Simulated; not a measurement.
Output of an unnamed-code run (abridged):

```
WARN the atoms were moved onto the symmetric positions of the space group found under crystal.symmetry.tolerance 1.0e-5 (fractional …
WARN where an SCF of this run starts from atoms to list the orders of its open shells, Yb (sites 0, 1, 2, from 0) starts with 0.44 μB on its 4f shell and 0.44 …
WARN dft: RAYON_NUM_THREADS=1 ignored (pool sized by the plan → 1); use --threads N
scf.n_bands auto-derived: 102 (N_el = 165.0; filled up to band 83; 101 by the electrons, moments and atoms)
Pseudopotentials: kind: paw
Pseudopotential: Yb, paw, valence charge 24
Pseudopotential: Pd, paw, valence charge 18
Pseudopotential: Tl, paw, valence charge 13
Crystal: 9 atoms, lattice volume = 192.330 Å³
Basis set: ecut = 420 eV, 3763 PW (Γ), exchange–correlation on 108×108×54 points (8 copies of the dense FFT grid, shifted against one another)
Bands: 102, of which v1, the nominal top of the filled ones, is band 83 counted from 1 (82 counted from 0)
Symmetry: 12 space group operations
Space group: P-62m (ITA 189), of the structure as read, at distance tolerance 5.8e-5 Å
Magnetic group: BNS 189.221 (UNI 1451), of the structure as read, at distance tolerance 5.8e-5 Å
k-points: 25 of 225 (time reversal used)
PAW frozen core: Yb, regenerated for the run's functional, and the local potential with it
PAW frozen core: Pd, regenerated for the run's functional, and the local potential with it
PAW frozen core: Tl, regenerated for the run's functional, and the local potential with it
Initial density: superposition of atomic densities (chi_scale 0.1, normalization cell)
Starting moments: Σ|m| = 3 μB on 3 of 9 sites
Initial wavefunctions: pseudopotential atomic-orbital guess
Eigensolver: davidson
Functional: x = pbesol(κ = 0.804, μ = 0.12345679012345678), c = pbesol(β = 0.046)
SCF iter   1: F=—  HF=-95650.378661 eV  |F-HF|=—  |Δ(HF+E_count)|=         —  Δρ=7.91e-2 (↑7.91e-2 ↓7.77e-2)  dr2=6.53e1  dr2_m=7.90e-1  M=0.676 μB ∫|m|=0.773 μB  β_m=0.30  ethr=3.10e-3  ⟨swp⟩=6.4  Hψ=20506  notcnv=0  defer=5
Mixer restart at iter 1: flushing history
all-band conjugate gradients solve this SCF's bands
preconditioner: auto → Kerker (q_TF=auto, 2.659 Å⁻¹)
spin=Collinear: Kerker preconditioning applied to the charge; magnetization (m = ρ↑ − ρ↓) channel mixes plain (no charge-response kernel on spin).
SCF iter   2: F=—  HF=-95642.530503 eV  |F-HF|=—  |Δ(HF+E_count)|=    7.85e0  Δρ=2.42e-2 (↑2.42e-2 ↓2.03e-2)  dr2=2.64e0  dr2_m=3.29e-1  M=0.647 μB ∫|m|=0.715 μB  β_m=0.34  ethr=3.10e-3  ⟨swp⟩=3.0  Hψ=11651  notcnv=0  defer=88
   [... lines left out ...]
SCF iter  13: F=—  HF=-95642.104661 eV  |F-HF|=—  |Δ(HF+E_count)|=   7.70e-7  Δρ=1.69e-6 (↑1.69e-6 ↓1.67e-6)  dr2=2.65e-8  dr2_m=2.43e-11  M=-0.000 μB ∫|m|=0.000 μB  β_m=0.98  ethr=3.84e-10  ⟨swp⟩=3.0  Hψ=11955  notcnv=0  defer=178
SCF iter  14: F=—  HF=-95642.104661 eV  |F-HF|=—  |Δ(HF+E_count)|=   2.66e-9  Δρ=9.93e-7 (↑9.91e-7 ↓9.93e-7)  dr2=1.12e-8  dr2_m=2.48e-12  M=-0.000 μB ∫|m|=0.000 μB  β_m=0.88  ethr=1.61e-11  ⟨swp⟩=2.0  Hψ=9207  notcnv=0  defer=178
SCF iter  15: F=—  HF=-95642.104661 eV  |F-HF|=—  |Δ(HF+E_count)|=   1.32e-9  Δρ=1.04e-6 (↑1.04e-6 ↓9.90e-7)  dr2=7.74e-9  dr2_m=2.11e-12  M=-0.000 μB ∫|m|=0.000 μB  β_m=0.78  ethr=6.78e-12  ⟨swp⟩=2.0  Hψ=9002  notcnv=0  defer=178
SCF iter  16: F=-95642.104661 eV  HF=-95642.104661 eV  |F-HF|=9.81e-8  |Δ(HF+E_count)|=   1.49e-8  Δρ=3.12e-6 (↑3.09e-6 ↓3.12e-6)  dr2=7.41e-8  dr2_m=5.14e-13  M=-0.000 μB ∫|m|=0.000 μB  ethr=4.69e-12  ⟨swp⟩=10.3  Hψ=25315  notcnv=0
SCF 1 converged in 16 iterations: F = -95642.104661 eV  dr2 = 7.41e-8
WARN: the starting moments were not kept: the SCF closed with an absolute magnetisation of 2.5e-6 μB, where they sum to 3 μB in size (3 sites) …
SCF converged after 16 iterations
Magnetization: -0.0000 μB (82.5000 up, 82.5000 down)
Absolute magnetization: 0.0000 μB (∫|ρ↑−ρ↓|, with the PAW one-centre terms)
Spin contamination: 0.0000 ħ² per cell (⟨S²⟩ above its minimum at these occupations)
Per-site moments (μB) at R_I (Å): [(-5.832390266685976e-7, 1.2322830134365335), (-5.832390274006972e-7, 1.2322830134365337), (-5.832390269187301e-7, 1.2322830134365335), (-2.288557471356603e-8, 1.1036838335545522), (6.442161870572813e-8, [...]
Free energy (F): -95642.104661 eV
Harris-Foulkes:  -95642.104661 eV  (|F-HF|=9.81e-8)
Internal energy: -95641.373985 eV  (E = F + TS)
E sigma→0 (E₀):  -95641.739323 eV
Entropy (-TS):   -0.730676 eV (-81.186 meV/atom)
Fermi energy:    15.560726 eV
--- Per-component energies (eV) ---
  E_band       = -107.549825
  E_kinetic    = 3642.718571
  E_local      = -25690.705981  (includes V_loc(G=0)·N_el)
  E_nonlocal   = 3246.909840
  E_hartree    = 10916.884560
  E_xc         = -1686.857479
  E_vxc        = -1684.396737  (∫ρ·V_xc dr)
  E_paw        = -62810.611406  (= ΣΔE_a)
  E_vpaw       = -1455.886510  (= ΣTr[D̂ρ^β])
  E_aug_tail   = 0.000721  (compensation charges beyond the density's cutoff)
  E_ewald      = -23264.122761
  E_core_change = 4.409950  (= ΣΔE_core)
  E_smearing   = -0.730676  (= −TS)
  E_closure    = 0.000000  (closes the sum)
   [... lines left out ...]
--- Stress (GPa, compression-positive) ---
        2.247861       0.000000       0.000000
        0.000000       2.247861       0.000000
        0.000000       0.000000       4.010467
  P = ⅓ Tr σ = 2.8354 GPa (28.354 kbar)
  The stress holds the Pulay correction. Without it, at fixed plane waves, as pw.x and ABINIT print it: P = 2.7816 GPa
--- Band table (eV; the first three rows and the last of 50) ---
  k-point 0 ↑: bands = ["-69.1253", "-68.7848", "-68.7848", "-35.9756", "-35.9747", "-35.9747", "-34.9992", "-34.8684", "-34.8684", "-34.5663", "-34.5662", "-34.5411", "-34.5411", "-34.5388", "-34.5388", "-8.3516", "-8.3516", "-8.3490", "-8.3056", [...]
  k-point 1 ↑: bands = ["-69.1253", "-68.7848", "-68.7848", "-35.9756", "-35.9741", "-35.9741", "-34.9997", "-34.8684", "-34.8684", "-34.5667", "-34.5663", "-34.5411", "-34.5411", "-34.5391", "-34.5391", "-8.3498", "-8.3498", "-8.3457", "-8.3039", [...]
  k-point 2 ↑: bands = ["-69.1253", "-68.7847", "-68.7847", "-35.9755", "-35.9725", "-35.9725", "-35.0009", "-34.8682", "-34.8682", "-34.5678", "-34.5664", "-34.5410", "-34.5410", "-34.5398", "-34.5398", "-8.3452", "-8.3452", "-8.3375", "-8.2994", [...]
  k-point 24 ↓: bands = ["-69.1252", "-68.7847", "-68.7847", "-35.9730", "-35.9718", "-35.9693", "-35.0032", "-34.8680", "-34.8680", "-34.5686", "-34.5679", "-34.5411", "-34.5410", "-34.5409", "-34.5407", "-8.3561", "-8.3513", "-8.3430", "-8.3333", [...]
```

The structure:

```
CELL_PARAMETERS angstrom
      7.60399     0.00000     0.00000
     -3.80199     6.58525     0.00000
      0.00000     0.00000     3.84090
ATOMIC_POSITIONS crystal
  Yb 0.58500 0.00000 0.50000
  Yb 0.41500 0.41500 0.50000
  Yb 0.00000 0.58500 0.50000
  Pd 0.00000 0.00000 0.50000
  Pd 0.33333 0.66667 0.00000
  Pd 0.66667 0.33333 0.00000
  Tl 0.24500 0.00000 0.00000
  Tl 0.75500 0.75500 0.00000
  Tl 0.00000 0.24500 0.00000
```
Moments meant for the start (each program seeds them in its own way; μB, in the order of the atoms Yb Yb Yb Pd Pd Pd Tl Tl Tl): 1.0 1.0 1.0 0.0 0.0 0.0 0.0 0.0 0.0.

Question: Write an input that gives this output.

Answer: Other spellings and defaults could give the same log, and not every line can be read from it. The input that was run (DFT, PBEsol, plane waves, default PAW files made with PBE):

Input for a build of the unnamed code from before 0.2:
```yaml
crystal:
  lattice:
    - [7.603987, 0.000000, 0.000000]
    - [-3.801993, 6.585246, 0.000000]
    - [0.000000, 0.000000, 3.840905]
  atoms:
    - { symbol: Yb, position_ang: [4.448332, 0.000000, 1.920452], spin: 1.0 }
    - { symbol: Yb, position_ang: [1.577828, 2.732877, 1.920452], spin: 1.0 }
    - { symbol: Yb, position_ang: [-2.224166, 3.852369, 1.920452], spin: 1.0 }
    - { symbol: Pd, position_ang: [0.000000, 0.000000, 1.920452] }
    - { symbol: Pd, position_ang: [-0.000003, 4.390166, 0.000000] }
    - { symbol: Pd, position_ang: [3.801997, 2.195080, 0.000000] }
    - { symbol: Tl, position_ang: [1.862977, 0.000000, 0.000000] }
    - { symbol: Tl, position_ang: [2.870505, 4.971861, 0.000000] }
    - { symbol: Tl, position_ang: [-0.931488, 1.613385, 0.000000] }
basis:
  ecutwfc: 420.0
kpoints:
  mp_grid:
    grid: [5, 5, 9]
hamiltonian:
  xc: pbesol
  pseudopotentials:
    kind: paw
magnetization:
  spin_polarized: true
scf:
  occupations:
    method: fermi_dirac
    width: 0.136
output:
  forces: true
  eigenvalues: true
  stress: true
```

The starting cell comes from a database of published, mostly measured structures (it also holds non-ambient and calculated ones), without a prior relaxation at this level. Its lattice was rescaled by a random factor within 2.5 % of one. Spin-orbit coupling is off. The starting moments vanished: the run ended non-magnetic, which need not be the lowest state. The program warned that a starting moment was not kept. Forces in this geometry exceed 1 eV/Å. The unnamed code's pressure includes its estimate of the finite-basis (Pulay) stress.

The unnamed code is a first-principles code.
